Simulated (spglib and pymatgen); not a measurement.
# DyH$_{3}$O$_{3}$: a form to analyse

```
CELL_PARAMETERS angstrom
      6.25105     0.00000     0.00000
     -3.12552     5.41357     0.00000
      0.00000     0.00000     3.52069
ATOMIC_POSITIONS crystal
  Dy 0.33333 0.66667 0.25000
  Dy 0.66667 0.33333 0.75000
  H  0.86411 0.14072 0.25000
  H  0.13589 0.85928 0.75000
  H  0.72339 0.86411 0.75000
  H  0.27661 0.13589 0.25000
  H  0.85928 0.72339 0.25000
  H  0.14072 0.27661 0.75000
  O  0.60510 0.68941 0.75000
  O  0.39490 0.31059 0.25000
  O  0.91569 0.60510 0.25000
  O  0.08431 0.39490 0.75000
  O  0.31059 0.91569 0.75000
  O  0.68941 0.08431 0.25000
```

Convert this structure to an XYZ file.


```xyz
14
Lattice="6.2510 0.0000 0.0000 -3.1255 5.4136 0.0000 0.0000 0.0000 3.5207" Properties=species:S:1:pos:R:3 pbc="T T T"
Dy     0.0000     3.6090     0.8802
Dy     3.1255     1.8045     2.6405
H      4.9618     0.7618     0.8802
H     -1.8362     4.6518     2.6405
H      1.8212     4.6779     2.6405
H      1.3044     0.7357     0.8802
H      3.1104     3.9161     0.8802
H      0.0151     1.4974     2.6405
O      1.6277     3.7322     2.6405
O      1.4978     1.6814     0.8802
O      3.8328     3.2757     0.8802
O     -0.7072     2.1378     2.6405
O     -0.9205     4.9572     2.6405
O      4.0460     0.4564     0.8802
```

The structure is the DFT-relaxed one (GGA, GGA+U or r2SCAN) of Materials Project entry mp-24074. By spglib and pymatgen, symprec 0.01 Å.
